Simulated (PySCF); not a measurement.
PySCF input (TPSS/def2-TZVPD):

```python
from pyscf import gto, scf, dft

mol = gto.M(
    atom='''
    Be   -0.00000000   -0.00000000   -0.91584085
    F     0.00000000    0.00000000    0.40704038
    ''',
    basis='def2-tzvpd',
    charge=1,
    spin=0,
    verbose=4,
)

mf = dft.RKS(mol, xc='tpss').density_fit(auxbasis='def2-universal-jkfit')
mf.grids.level = 3
mf.conv_tol = 1e-9
mf.max_cycle = 100
mf.max_memory = 1500
mf.kernel()
if not mf.converged:
    mf = mf.newton()
    mf.kernel(mf.make_rdm1())
mf.analyze()
```

Output:

```
PySCF version 2.14.0

[INPUT] verbose = 4
[INPUT] num. atoms = 2
[INPUT] num. electrons = 12
[INPUT] charge = 1
[INPUT] spin (= nelec alpha-beta = 2S) = 0
[INPUT] symmetry False subgroup None
[INPUT] Mole.unit = angstrom
[INPUT] Symbol           X                Y                Z      unit          X                Y                Z       unit  Magmom
[INPUT]  1 Be     0.000000000000   0.000000000000  -0.915840850000 AA    0.000000000000   0.000000000000  -1.730688380189 Bohr   0.0
[INPUT]  2 F      0.000000000000   0.000000000000   0.407040380000 AA    0.000000000000   0.000000000000   0.769194839839 Bohr   0.0

nuclear repulsion = 14.4006726840625
number of shells = 24
number of NR pGTOs = 86
number of NR cGTOs = 62
basis = def2-tzvpd
ecp = {}

******** <class 'pyscf.df.df_jk.DFRKS'> ********
method = DFRKS
initial guess = minao
damping factor = 0
level_shift factor = 0
DIIS = <class 'pyscf.scf.diis.CDIIS'>
diis_start_cycle = 1
diis_space = 8
diis_damp = 0
SCF conv_tol = 1e-09
SCF conv_tol_grad = None
SCF max_cycles = 100
direct_scf = False
XC library pyscf.dft.libxc version 7.1.2
    S. Lehtola, C. Steigemann, M. J. T. Oliveira, and M. A. L. Marques,  SoftwareX 7, 1–5 (2018)
XC functionals = tpss
    J. Tao, J. P. Perdew, V. N. Staroverov, and G. E. Scuseria,  Phys. Rev. Lett. 91, 146401 (2003)
    J. P. Perdew, J. Tao, V. N. Staroverov, and G. E. Scuseria,  J. Chem. Phys. 120, 6898 (2004)
    J. Tao, J. P. Perdew, V. N. Staroverov, and G. E. Scuseria,  Phys. Rev. Lett. 91, 146401 (2003)
    J. P. Perdew, J. Tao, V. N. Staroverov, and G. E. Scuseria,  J. Chem. Phys. 120, 6898 (2004)
radial grids:
    Treutler-Ahlrichs [JCP 102, 346 (1995); DOI:10.1063/1.469408] (M4) radial grids

becke partition: Becke, JCP 88, 2547 (1988); DOI:10.1063/1.454033
pruning grids: <function nwchem_prune>
grids dens level: 3
symmetrized grids: False
atomic radii adjust function: <function treutler_atomic_radii_adjust>
small_rho_cutoff = 0
Set gradient conv threshold to 3.16228e-05
Initial guess from minao.
tot grids = 27984
init E= -114.717348167343
  HOMO = -0.519747666535631  LUMO = -0.170228849529479  gap/eV = 9.51089
cycle= 1 E= -114.245647368437  delta_E= 0.472  |g|= 0.685  |ddm|= 1.72
  HOMO = -0.477913333697778  LUMO = -0.445963431519058  gap/eV = 0.86940
cycle= 2 E= -113.345372744809  delta_E=  0.9  |g|= 2.39  |ddm|= 1.81
  HOMO = -0.650188533857751  LUMO = -0.432084609717442  gap/eV = 5.93491
cycle= 3 E= -114.328419267987  delta_E= -0.983  |g|= 0.042  |ddm|= 1.28
  HOMO = -0.636732286420377  LUMO = -0.436603968173063  gap/eV = 5.44577
cycle= 4 E= -114.328540311886  delta_E= -0.000121  |g|= 0.0326  |ddm|= 0.0636
  HOMO = -0.64182089340975  LUMO = -0.435651535725288  gap/eV = 5.61015
cycle= 5 E= -114.328724706295  delta_E= -0.000184  |g|= 0.00122  |ddm|= 0.0317
  HOMO = -0.641934501641138  LUMO = -0.435571746411021  gap/eV = 5.61542
cycle= 6 E= -114.328724873682  delta_E= -1.67e-07  |g|= 0.000257  |ddm|= 0.000881
  HOMO = -0.641884546427689  LUMO = -0.435528575188695  gap/eV = 5.61523
cycle= 7 E= -114.328724882449  delta_E= -8.77e-09  |g|= 1.87e-05  |ddm|= 0.000224
  HOMO = -0.641884573245767  LUMO = -0.435530667133147  gap/eV = 5.61518
cycle= 8 E= -114.328724882508  delta_E= -5.82e-11  |g|= 2.5e-06  |ddm|= 2.79e-05
  HOMO = -0.641883290978792  LUMO = -0.435530431474714  gap/eV = 5.61515
Extra cycle  E= -114.328724882504  delta_E= 3.21e-12  |g|= 5.19e-06  |ddm|= 4.99e-06
converged SCF energy = -114.328724882504
**** SCF Summaries ****
Total Energy =                        -114.328724882504417
Nuclear Repulsion Energy =              14.400672684062499
One-electron Energy =                 -183.705603410465613
Two-electron Energy =                   54.976205843898697
Two-electron Coulomb Energy =           68.112099612487341
DFT Exchange-Correlation Energy =      -13.135893768588645
HOMO-LUMO gap [eV] =                     5.615147316296298
**** MO energy ****
MO #1   energy= -24.6718308012727  occ= 2
MO #2   energy= -4.36835034247172  occ= 2
MO #3   energy= -1.36955374717614  occ= 2
MO #4   energy= -0.688988283834529 occ= 2
MO #5   energy= -0.64188329097884  occ= 2
MO #6   energy= -0.641883290978792 occ= 2
MO #7   energy= -0.435530431474714 occ= 0
MO #8   energy= -0.282072503445812 occ= 0
MO #9   energy= -0.28207250344577  occ= 0
MO #10  energy= -0.159008416413631 occ= 0
MO #11  energy= -0.116203905598528 occ= 0
MO #12  energy= -0.0903216306694647 occ= 0
MO #13  energy= -0.0903216306694597 occ= 0
MO #14  energy= -0.0449869305275833 occ= 0
MO #15  energy= -0.0227315789105226 occ= 0
MO #16  energy= -0.0227315789104737 occ= 0
MO #17  energy= -0.00752866263481997 occ= 0
MO #18  energy= 0.0604535854072575 occ= 0
MO #19  energy= 0.0604535854072731 occ= 0
MO #20  energy= 0.0822210353446244 occ= 0
MO #21  energy= 0.0840712007651176 occ= 0
MO #22  energy= 0.0840727745002118 occ= 0
MO #23  energy= 0.15976699784872   occ= 0
MO #24  energy= 0.223727315810394  occ= 0
MO #25  energy= 0.233521409671847  occ= 0
MO #26  energy= 0.233521409671865  occ= 0
MO #27  energy= 0.34379851186532   occ= 0
MO #28  energy= 0.343799775191077  occ= 0
MO #29  energy= 0.392803719250757  occ= 0
MO #30  energy= 0.449856095451573  occ= 0
MO #31  energy= 0.449856095451587  occ= 0
MO #32  energy= 0.537236694391666  occ= 0
MO #33  energy= 0.685833278502009  occ= 0
MO #34  energy= 0.685833278502023  occ= 0
MO #35  energy= 0.855114074495329  occ= 0
MO #36  energy= 1.05261270223581   occ= 0
MO #37  energy= 1.8950478664701    occ= 0
MO #38  energy= 1.89504786647014   occ= 0
MO #39  energy= 1.92242542909029   occ= 0
MO #40  energy= 1.92242762820291   occ= 0
MO #41  energy= 2.28175417356172   occ= 0
MO #42  energy= 3.0133938515931    occ= 0
MO #43  energy= 3.01339385159311   occ= 0
MO #44  energy= 3.1237935963033    occ= 0
MO #45  energy= 3.8005769116151    occ= 0
MO #46  energy= 5.0322630269852    occ= 0
MO #47  energy= 5.03226302698521   occ= 0
MO #48  energy= 5.87506506150095   occ= 0
MO #49  energy= 6.55255712488167   occ= 0
MO #50  energy= 6.57664151830076   occ= 0
MO #51  energy= 6.57676601644648   occ= 0
MO #52  energy= 6.59610720874305   occ= 0
MO #53  energy= 6.59610720874306   occ= 0
MO #54  energy= 6.61512221068526   occ= 0
MO #55  energy= 6.61512221068531   occ= 0
MO #56  energy= 7.03972594195303   occ= 0
MO #57  energy= 8.10117932538625   occ= 0
MO #58  energy= 8.10129171006044   occ= 0
MO #59  energy= 8.10129171006049   occ= 0
MO #60  energy= 8.10184646409228   occ= 0
MO #61  energy= 8.46206812237044   occ= 0
MO #62  energy= 56.6303833107549   occ= 0
 ** Mulliken pop on meta-lowdin orthogonal AOs  **
 ** Mulliken pop  **
pop of  0 Be 1s           1.99981
pop of  0 Be 2s           0.12640
pop of  0 Be 3s           0.00158
pop of  0 Be 4s           0.00000
pop of  0 Be 5s           0.00021
pop of  0 Be 2px          0.03745
pop of  0 Be 2py          0.03745
pop of  0 Be 2pz          0.02237
pop of  0 Be 3px          0.00996
pop of  0 Be 3py          0.00996
pop of  0 Be 3pz          0.00650
pop of  0 Be 4px          0.00003
pop of  0 Be 4py          0.00003
pop of  0 Be 4pz          0.00283
pop of  0 Be 5px          0.00257
pop of  0 Be 5py          0.00257
pop of  0 Be 5pz          0.00279
pop of  0 Be 3dxy         0.00000
pop of  0 Be 3dyz         0.00020
pop of  0 Be 3dz^2        0.00030
pop of  0 Be 3dxz         0.00020
pop of  0 Be 3dx2-y2      0.00000
pop of  1 F 1s            1.99997
pop of  1 F 2s            1.92721
pop of  1 F 3s            0.00094
pop of  1 F 4s            0.00010
pop of  1 F 5s            0.00043
pop of  1 F 6s            0.00033
pop of  1 F 2px           1.92981
pop of  1 F 2py           1.92981
pop of  1 F 2pz           1.89120
pop of  1 F 3px           0.00325
pop of  1 F 3py           0.00325
pop of  1 F 3pz           0.00000
pop of  1 F 4px           0.00003
pop of  1 F 4py           0.00003
pop of  1 F 4pz           0.00434
pop of  1 F 5px           0.00074
pop of  1 F 5py           0.00074
pop of  1 F 5pz           0.00054
pop of  1 F 3dxy          0.00000
pop of  1 F 3dyz          0.00672
pop of  1 F 3dz^2         0.00943
pop of  1 F 3dxz          0.00672
pop of  1 F 3dx2-y2       0.00000
pop of  1 F 4dxy          0.00000
pop of  1 F 4dyz          0.00544
pop of  1 F 4dz^2         0.00211
pop of  1 F 4dxz          0.00544
pop of  1 F 4dx2-y2       0.00000
pop of  1 F 5dxy          0.00000
pop of  1 F 5dyz          0.00369
pop of  1 F 5dz^2         0.00030
pop of  1 F 5dxz          0.00369
pop of  1 F 5dx2-y2       0.00000
pop of  1 F 4f-3          0.00000
pop of  1 F 4f-2          0.00000
pop of  1 F 4f-1          0.00014
pop of  1 F 4f+0          0.00031
pop of  1 F 4f+1          0.00014
pop of  1 F 4f+2          0.00000
pop of  1 F 4f+3          0.00000
 ** Mulliken atomic charges  **
charge of    0Be =      1.73681
charge of    1F =     -0.73681

WARN: System has nonzero charge 1; the dipole moment is origin-dependent.
Location of origin: [0. 0. 0.]

Dipole moment(X, Y, Z, Debye):  0.00000,  0.00000, -7.56454
```
